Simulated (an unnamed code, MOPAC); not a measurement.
Two conformers of C3H9N (SMILES CCCN), B3LYP-D3(BJ)/def2-TZVP minima.
Conformer 1 (charge 0, multiplicity 1):
```xyz
13

C      1.74201    -0.02644    -0.02593
C      0.31942     0.19048     0.48283
C     -0.74522    -0.20950    -0.54066
N     -2.13541    -0.03115    -0.12657
H      2.48338     0.26546     0.71960
H      1.93033     0.55955    -0.92887
H      1.91526    -1.07665    -0.27326
H      0.17644     1.24311     0.75001
H      0.16136    -0.38441     1.40173
H     -0.60910    -1.26095    -0.81187
H     -0.59436     0.36221    -1.46153
H     -2.31517     0.93967     0.10497
H     -2.32892    -0.57137     0.70956
```
Conformer 2 (charge 0, multiplicity 1):
```xyz
13

C     -1.74480     0.11750     0.26687
C     -0.44658    -0.09421    -0.50584
C      0.79260     0.15437     0.34387
N      2.01125    -0.02576    -0.44715
H     -1.80872    -0.55226     1.12792
H     -2.61611    -0.06846    -0.36303
H     -1.81774     1.14216     0.63947
H     -0.41276    -1.11901    -0.89263
H     -0.40839     0.56540    -1.37627
H      0.74818    -0.49029     1.23575
H      0.77893     1.18713     0.70444
H      2.83539     0.17015     0.10841
H      2.08875    -0.98672    -0.76183
```

No zero-point or thermal terms.

Frozen-core correlation. The state that PM7 reach isn't checked; PM7 holds dispersion and hydrogen-bond terms.

Codes used: unnamed code (Gaussian orbitals); MOPAC for PM7 (differences of heats of formation).

### Question
What electronic energy of conformer 2 less that of conformer 1 does B97M-V/def2-TZVPP give?

### Answer
0.1 kcal/mol

### Question
What electronic energy of conformer 2 less that of conformer 1 does PM7 give?

### Answer
2.0 kcal/mol

### Question
Give the electronic energy of conformer 2 less that of conformer 1 at the level CCSD/cc-pVDZ.

### Answer
0.4 kcal/mol

The unnamed code is a quantum-chemistry and plane-wave program.
